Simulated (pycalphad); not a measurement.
Source of the numbers: pycalphad with the COST 507 light-alloy database (1999); pressure 1 atm. The data set is of 1999 and partly superseded. Amounts are mole fractions of atoms.

Problem. Give the equilibrium state of Al-2.032Zn-37.44Sn (wt.%) at 427 °C.

Solution. FCC_A1, fraction 0.853, with 2.2 Zn, 0.29 Sn wt.%; LIQUID, fraction 0.147, with 1.8 Zn, 94.3 Sn wt.%.

Problem. Give the equilibrium state of Al-2.032Zn-37.44Sn (wt.%) at 127 °C.

Solution. 
```
T = 400.00 K, P = 101325 Pa, N = 1 mol of atoms
G = -12954 J/mol, H = 2760 J/mol, S = 39.29 J/(mol K)  (SER reference)
chemical potentials (J/mol): Al -11752, Zn -18920, Sn -20918
phase             fraction      x(Al)      x(Zn)      x(Sn)
FCC_A1              0.8777     0.9866     0.0134   1.91e-06
BCT_A5              0.1223     0.0022     0.0022     0.9956
```

FCC_A1 is fcc; BCT_A5 is bct (Sn).
